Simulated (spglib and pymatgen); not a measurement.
**CaGe(PO$_{4}$)$_{2}$ structure problem**

```
CELL_PARAMETERS angstrom
      7.97072    -2.58567     0.00000
      7.97072     2.58567     0.00000
     -3.54050     0.00000     6.99525
ATOMIC_POSITIONS crystal
  Ca 0.21555 0.78445 0.25000
  Ca 0.78445 0.21555 0.75000
  Ge 0.00000 0.50000 0.00000
  Ge 0.50000 0.00000 0.50000
  P  0.39477 0.88785 0.75316
  P  0.60523 0.11215 0.24684
  P  0.11215 0.60523 0.74684
  P  0.88785 0.39477 0.25316
  O  0.16137 0.14381 0.88248
  O  0.83863 0.85619 0.11752
  O  0.85619 0.83863 0.61752
  O  0.14381 0.16137 0.38248
  O  0.65473 0.64261 0.87176
  O  0.34527 0.35739 0.12824
  O  0.35739 0.34527 0.62824
  O  0.64261 0.65473 0.37176
  O  0.48106 0.97112 0.70864
  O  0.51894 0.02888 0.29136
  O  0.02888 0.51894 0.79136
  O  0.97112 0.48106 0.20864
  O  0.28425 0.80429 0.58677
  O  0.71575 0.19571 0.41323
  O  0.19571 0.71575 0.91323
  O  0.80429 0.28425 0.08677
```

Task: Compute the reciprocal basis b1, b2, b3 (a_i·b_j = 2π δ_ij).

Result: rows in 1/Å:
```
 0.3941  -1.2150   0.1995
 0.3941   1.2150   0.1995
 0.0000   0.0000   0.8982
```

Zone volume 0.8603 Å⁻³.

Task: Reduce the Γ-centred 6×6×4 Monkhorst–Pack mesh by symmetry and time reversal: how many points are left?

Result: 47 of 144.

Structure: Materials Project mp-1191974, relaxed with DFT. By spglib and pymatgen, symprec 0.01 Å.
